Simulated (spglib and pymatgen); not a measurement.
Simulated powder pattern, Cu Kα1, λ = 1.54056 Å (kinematic, ideal powder, no thermal factors, no anomalous dispersion; the 14 strongest lines at most, above 1 %, up to 2θ = 90°):

```
2θ (°)  I/Imax (%)
------  ----------
14.02           36
19.52           24
20.21          5.4
23.42          100
23.54          8.5
28.25           27
31.22           25
31.35           12
35.39          9.0
41.30          5.5
47.90          8.6
51.30           10
55.05          5.3
55.33          8.2
```

Q: Which structure gives this pattern?
(A) ScHO2, Cmc2₁ (No. 36), a = 3.2571 Å, b = 12.9071 Å, c = 4.0363 Å, α = β = γ = 90.00°
(B) Sc2(SO4)3, R-3c, hexagonal axes (No. 167), a = b = 8.7784 Å, c = 22.6614 Å, α = β = 90.00°, γ = 120.00°
(C) ScGaO3, P6₃/mmc (No. 194), a = b = 3.2967 Å, c = 11.7651 Å, α = β = 90.00°, γ = 120.00°
(D) BaScO3, Pm-3m (No. 221), a = b = c = 4.2197 Å, α = β = γ = 90.00°

A: B, Sc2(SO4)3, R-3c, hexagonal axes (No. 167), a = b = 8.7784 Å, c = 22.6614 Å, α = β = 90.00°, γ = 120.00°

Other candidates: ScHO2, DFT-relaxed, Materials Project mp-625150; BaScO3, DFT-relaxed, Materials Project mp-1183289; ScGaO3, DFT-relaxed, Materials Project mp-754165.

Structure: Materials Project mp-16800, relaxed with DFT. Worked out with spglib and pymatgen to 0.01 Å.
